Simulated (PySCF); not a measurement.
Gas-phase reaction: 2 SF + 3 F₂ ⇌ 2 SF₄

Energies from PySCF, thermal terms from the rigid-rotor harmonic-oscillator model, ideal gas at 1 bar. The comparison is the NASA 1993 polynomial table, which mixes measured and estimated data. S°(298 K) at PBE0/def2-TZVP differs from the NASA 1993 table for SF₄ (-5 J/mol/K); whether the harmonic model or the table's entry is off was not settled. † marks an energy on the PBE0/def2-TZVP geometry and frequencies; other levels use their own. CCSD(T) freezes the core. 6-31G* has spherical d functions here. Open shells (unrestricted): SF (multiplicity 2, electronic degeneracy 4); the rest are closed-shell singlets. Spin-orbit splitting is ignored; it lowers the true energy and changes the entropy of SF. B3LYP is the form with VWN-RPA correlation. CCSD(T) isn't extrapolated to the basis-set limit; its ΔH°(298 K) is -1242.8 kJ in def2-SVP and -1492.9 kJ in def2-TZVPP. The harmonic model lacks anharmonicity and excited electronic states, which grow with temperature; levels with a mode under 35 cm⁻¹ are left out. The table's entry may be an old estimate for SF, SF₄ (not checked at source).

| level | ΔH°(298 K), kJ | minus table | ΔG°(1600 K), kJ |
|---|---|---|---|
| table | -1552.3 | - | -831.7 |
| B3LYP/6-31G* | -1372.7 | 179.6 | -646.3 |
| CCSD(T)/def2-TZVPP† | -1492.9 | 59.4 | -760.5 |
| HF/6-31G* | -1256.5 | 295.8 | -508.1 |
| HF/def2-TZVP† | -1396.4 | 155.9 | -664.0 |
| M06-2X/def2-TZVP† | -1582.5 | -30.2 | -850.1 |
| PBE0/def2-TZVP | -1565.1 | -12.8 | -832.7 |
| ωB97M-V/def2-TZVP† | -1578.3 | -26.0 | -845.9 |
| ωB97X-V/def2-TZVP† | -1554.3 | -2.0 | -821.9 |
